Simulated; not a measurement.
Level of theory: B3LYP-D3(BJ)/def2-TZVP run with an electronic-structure code. No frequencies were computed at this level.

Input for the program:
```yaml
crystal:
  periodic: [false, false, false]
  atoms:
    - { symbol: C, position_ang: [-0.881695, 0.472311, 0.002643] }
    - { symbol: S, position_ang: [0.734236, 0.663059, 0.005054] }
    - { symbol: H, position_ang: [-1.209079, -0.570536, -0.005087] }
    - { symbol: H, position_ang: [1.356539, -0.564836, -0.002609] }
basis:
  gaussian: { orbitals: def2-tzvp }
hamiltonian:
  xc: b3lyp
  dispersion: d3bj
relax:
  max_steps: 150
```

Output:

```
Functional definition: B3LYP
539 factors; their error is unknown
mean field evaluation 1: about -11897.4337 eV, gradient 4.8e1 eV
mean field evaluation 2: about -11868.1743 eV, gradient 9.8e1 eV
mean field evaluation 4: about -11903.1928 eV, gradient 4.2e0 eV
mean field evaluation 8: about -11903.2536 eV, gradient 2.3e-1 eV
mean field evaluation 16: about -11903.2537 eV, gradient 6.0e-6 eV
mean field -11903.25365219 eV, -437.4365034028 hartree, gradient 6.0e-6 eV, S^2 0.000000; 0 other end points of the search recorded, 0 dependent functions left out
reference -11903.25384722 eV, -437.4365105702 hartree; 12, 12 occupied and 68, 68 virtual orbitals, 539 factors
relax step   1: F+E_penalty+E_count = -11903.34872608 eV  Δ(F+E_penalty+E_count) = +0.000e0 eV  max|allowed force component| = 1.755e-1 eV/Å  Δτ_max = 0.0000 Å  (26 SCF iters, accepted)
these checks for a lower state are left out or cut short: starts, cluster_reference, orbital_swaps, neighbouring_geometries, increment
539 factors; their error is unknown
mean field -11903.25526864 eV, -437.4365628062 hartree, gradient 2.2e-5 eV, S^2 0.000000; 0 other end points of the search recorded, 0 dependent functions left out
reference -11903.25546402 eV, -437.4365699864 hartree; 12, 12 occupied and 68, 68 virtual orbitals, 539 factors
relax step   2: F+E_penalty+E_count = -11903.35035255 eV  Δ(F+E_penalty+E_count) = -1.626e-3 eV  max|allowed force component| = 6.598e-2 eV/Å  Δτ_max = 0.0058 Å  (32 SCF iters, accepted)
these checks for a lower state are left out or cut short: starts, cluster_reference, orbital_swaps, neighbouring_geometries, increment
539 factors; their error is unknown
mean field -11903.25499729 eV, -437.4365528345 hartree, gradient 2.3e-5 eV, S^2 0.000000; 0 other end points of the search recorded, 0 dependent functions left out
reference -11903.25519298 eV, -437.4365600258 hartree; 12, 12 occupied and 68, 68 virtual orbitals, 539 factors
relax step   3: F+E_penalty+E_count = -11903.35010505 eV  Δ(F+E_penalty+E_count) = +2.475e-4 eV  max|allowed force component| = 7.002e-2 eV/Å  Δτ_max = 0.0091 Å  (31 SCF iters, rejected (line search))
these checks for a lower state are left out or cut short: starts, cluster_reference, orbital_swaps, neighbouring_geometries, increment
539 factors; their error is unknown
mean field evaluation 32: about -11903.2420 eV, gradient 2.3e-4 eV
mean field -11903.25561578 eV, -437.4365755635 hartree, gradient 2.2e-5 eV, S^2 0.000000; 0 other end points of the search recorded, 0 dependent functions left out
reference -11903.25581138 eV, -437.4365827516 hartree; 12, 12 occupied and 68, 68 virtual orbitals, 539 factors
relax step   4: F+E_penalty+E_count = -11903.35071144 eV  Δ(F+E_penalty+E_count) = -3.589e-4 eV  max|allowed force component| = 1.548e-2 eV/Å  Δτ_max = 0.0044 Å  (32 SCF iters, accepted)
these checks for a lower state are left out or cut short: starts, cluster_reference, orbital_swaps, neighbouring_geometries, increment
539 factors; their error is unknown
mean field -11903.25562642 eV, -437.4365759544 hartree, gradient 2.2e-5 eV, S^2 0.000000; 0 other end points of the search recorded, 0 dependent functions left out
reference -11903.25582211 eV, -437.4365831458 hartree; 12, 12 occupied and 68, 68 virtual orbitals, 539 factors
relax step   5: F+E_penalty+E_count = -11903.35073937 eV  Δ(F+E_penalty+E_count) = -2.793e-5 eV  max|allowed force component| = 2.389e-3 eV/Å  Δτ_max = 0.0032 Å  (32 SCF iters, accepted)
539 factors; their error is unknown
mean field evaluation 64: about -11903.2556 eV, gradient 3.5e-4 eV
mean field -11903.25562642 eV, -437.4365759544 hartree, gradient 2.2e-5 eV, S^2 0.000000; 1 other end points of the search recorded, 0 dependent functions left out
reference -11903.25582211 eV, -437.4365831458 hartree; 12, 12 occupied and 68, 68 virtual orbitals, 539 factors
Total energy: -11903.35093506 eV, -437.4400784823 hartree
Atom 0 at    -0.888025     0.479715     0.002426 Å, force     0.002389     0.001797     0.000068 eV/Å
Atom 1 at     0.728180     0.662605     0.005110 Å, force    -0.002382     0.001644    -0.000037 eV/Å
Atom 2 at    -1.195794    -0.571426    -0.004906 Å, force    -0.001003    -0.001817    -0.000049 eV/Å
Atom 3 at     1.355640    -0.570896    -0.002629 Å, force     0.000996    -0.001624     0.000018 eV/Å
Dipole moment:     0.373264    -0.413249    -0.002441 e Å
```

Cost: around 4 core-seconds (rough).
